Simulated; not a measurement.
Isomers of C6H4F2, B3LYP-D3(BJ)/def2-TZVP minima from an xTB search, which can miss the lowest.
Isomer 1, SMILES Fc1cccc(F)c1 (charge 0, multiplicity 1):
| atom | x (Å) | y (Å) | z (Å) |
|---|---|---|---|
| F | -0.6172 | 2.6270 | -0.0478 |
| C | -0.2967 | 1.3184 | -0.0238 |
| C | 1.0384 | 0.9549 | -0.0015 |
| C | 1.3510 | -0.3993 | 0.0230 |
| C | 0.3520 | -1.3659 | 0.0252 |
| C | -0.9662 | -0.9452 | 0.0023 |
| F | -1.9470 | -1.8691 | 0.0041 |
| C | -1.3244 | 0.3914 | -0.0226 |
| H | 1.8032 | 1.7180 | -0.0036 |
| H | 2.3881 | -0.7058 | 0.0407 |
| H | 0.5788 | -2.4221 | 0.0442 |
| H | -2.3599 | 0.6975 | -0.0402 |
Isomer 2, SMILES Fc1ccc(F)cc1 (charge 0, multiplicity 1, Z-matrix in Å and degrees):
```
C
F 1 1.3505
C 1 1.3836 2 118.89
H 3 1.0809 1 119.81 2 0.00
C 1 1.3836 2 118.89 3 -180.00
H 5 1.0809 1 119.81 2 0.00
C 5 1.3900 6 121.31 1 -180.00
H 7 1.0809 5 121.31 6 0.00
C 7 1.3836 8 119.81 5 180.00
F 9 1.3505 7 118.89 8 0.00
C 9 1.3836 10 118.89 7 180.00
H 11 1.0809 9 119.81 10 0.00
```

Correlated levels freeze the cores. MP2 and its Hartree–Fock in cc-pVQZ are density fitted.

Programs: an electronic-structure code with Gaussian orbitals. Each number belongs to the level named beside it.

The energy of isomer 2 above isomer 1 is E(isomer 2) − E(isomer 1). Total energies (hartree):

```
level                isomer 2      isomer 1
---------------  ------------  ------------
HF/cc-pVTZ       -428.5568406  -428.5585552
MP2/cc-pVTZ      -429.9865204  -429.9876318
HF/cc-pVQZ       -428.5867044  -428.5884027
MP2/cc-pVQZ      -430.1219516  -430.1229848
CCSD(T)/cc-pVTZ  -430.0686810  -430.0698165
```

Problem. Work out the energy of isomer 2 above isomer 1 at the basis-set limit: extrapolate the MP2 correlation part as X⁻³, take Hartree–Fock from the larger set, and add the CCSD(T) − MP2 difference of cc-pVTZ.

Solution. 
1. Differences (1 hartree = 627.509 kcal/mol): HF/cc-pVTZ 1.076; MP2/cc-pVTZ 0.697; HF/cc-pVQZ 1.066; MP2/cc-pVQZ 0.648; CCSD(T)/cc-pVTZ 0.713.
2. Correlation parts, MP2 less HF: -0.379 in cc-pVTZ (X = 3), -0.417 in cc-pVQZ (X = 4).
3. Limit (4³·(-0.417) − 3³·(-0.379))/(4³ − 3³) = -0.446; with HF/cc-pVQZ it gives 0.620.
4. CCSD(T) less MP2 in cc-pVTZ: 0.015.
Result: 0.64 kcal/mol, against 0.70 at MP2/cc-pVTZ. It is an estimate of this method's limit, not of the exact value.
